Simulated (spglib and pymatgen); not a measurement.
```yaml
crystal:
  lattice:
    - [-2.97183, 2.97183, 5.03519]
    - [2.97183, -2.97183, 5.03519]
    - [2.97183, 2.97183, -5.03519]
  atoms:
    - { symbol: Ca, position: [0.75000, 0.25000, 0.50000] }
    - { symbol: Ca, position: [0.00000, 0.00000, 0.00000] }
    - { symbol: Ag, position: [0.37500, 0.12500, 0.75000] }
    - { symbol: Ag, position: [0.87500, 0.62500, 0.25000] }
    - { symbol: Ag, position: [0.37500, 0.62500, 0.25000] }
    - { symbol: Ag, position: [0.37500, 0.62500, 0.75000] }
    - { symbol: O, position: [0.04930, 0.99380, 0.64594] }
    - { symbol: O, position: [0.74380, 0.59786, 0.44450] }
    - { symbol: O, position: [0.34786, 0.40336, 0.35406] }
    - { symbol: O, position: [0.15336, 0.29930, 0.55550] }
    - { symbol: O, position: [0.70070, 0.25620, 0.85406] }
    - { symbol: O, position: [0.00620, 0.65214, 0.05550] }
    - { symbol: O, position: [0.40214, 0.84664, 0.14594] }
    - { symbol: O, position: [0.59664, 0.95070, 0.94450] }
```

Task: Give it as an XYZ file.

Result: 
```xyz
14
Lattice="-2.9718 2.9718 5.0352 2.9718 -2.9718 5.0352 2.9718 2.9718 -5.0352" Properties=species:S:1:pos:R:3 pbc="T T T"
Ca     0.0000     2.9718     2.5176
Ca     0.0000     0.0000     0.0000
Ag     1.4859     2.9718    -1.2588
Ag     0.0000     1.4859     6.2940
Ag     1.4859     0.0000     3.7764
Ag     2.9718     1.4859     1.2588
O      4.7265    -0.8873     1.9998
O      0.8873     1.7547     4.5174
O      1.2171     0.8873     1.9998
O      2.0846     1.2171    -0.5178
O      1.2171     3.8591     0.5178
O      2.0846    -1.7547     3.0354
O      1.7547    -0.8873     5.5530
O      3.8591     1.7547     3.0354
```

Coordinates from mp-1047036 of the Materials Project (computed, not measured). Analysis: spglib and pymatgen, 0.01 Å.
